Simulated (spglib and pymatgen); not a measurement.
```cif
data_H6MgSr2
_chemical_formula_sum 'Sr2 Mg1 H6'
_space_group_name_H-M_alt 'P-3m1'
_space_group_IT_number 164
_space_group_name_Hall '-P 3 2"'
_cell_length_a 5.47544
_cell_length_b 5.47544
_cell_length_c 4.18847
_cell_angle_alpha 90.000
_cell_angle_beta 90.000
_cell_angle_gamma 120.000
loop_
_atom_site_label
_atom_site_type_symbol
_atom_site_symmetry_multiplicity
_atom_site_Wyckoff_symbol
_atom_site_fract_x
_atom_site_fract_y
_atom_site_fract_z
_atom_site_occupancy
Sr1 Sr 2 d 0.66667 0.33333 0.26353 1
Mg1 Mg 1 a 0.00000 0.00000 0.00000 1
H1 H 6 i 0.17654 0.35308 0.23475 1
```

Q: Which lines does a powder of this crystal give with neutron radiation (λ = 1.5401 Å)?

A: Simulated powder pattern, neutron, λ = 1.5401 Å (kinematic, ideal powder, no thermal factors, coherent scattering alone; the 30 strongest lines at most, above 1 %, up to 2θ = 90°):

```tsv
2θ (°)	d (Å)	I/Imax (%)	hkl
18.69	4.742	3.9	(1 0 -1 0)
28.40	3.139	100	(1 0 -1 1)+(0 1 -1 1)
32.67	2.738	66	(1 1 -2 0)
37.91	2.371	6.3	(2 0 -2 0)
39.27	2.292	3.1	(1 1 -2 1)
43.15	2.094	3.4	(0002)
43.83	2.063	11	(2 0 -2 1)
47.40	1.916	20	(0 1 -1 2)+(1 0 -1 2)
50.89	1.792	6.1	(2 1 -3 0)
55.15	1.663	18	(1 1 -2 2)
55.72	1.648	44	(2 1 -3 1)+(1 2 -3 1)
58.31	1.581	25	(3 0 -3 0)
58.76	1.570	2.3	(2 0 -2 2)+(0 2 -2 2)
62.76	1.479	3.3	(0 3 -3 1)+(3 0 -3 1)
66.95	1.396	2.2	(0003)
68.88	1.362	39	(1 2 -3 2)+(2 1 -3 2)
70.19	1.339	20	(0 1 -1 3)+(1 0 -1 3)
75.23	1.262	12	(3 0 -3 2)+(0 3 -3 2)
75.72	1.255	36	(1 3 -4 1)+(3 1 -4 1)
76.51	1.244	2.2	(1 1 -2 3)
79.59	1.203	1.9	(0 2 -2 3)+(2 0 -2 3)
81.02	1.185	1.7	(4 0 -4 0)
84.45	1.146	6.6	(2 2 -4 2)
84.92	1.141	3.6	(0 4 -4 1)+(4 0 -4 1)
87.48	1.114	16	(3 1 -4 2)+(1 3 -4 2)
88.72	1.101	23	(1 2 -3 3)+(2 1 -3 3)
```

Structure: Materials Project mp-644225, relaxed with DFT. By spglib and pymatgen, symprec 0.01 Å.
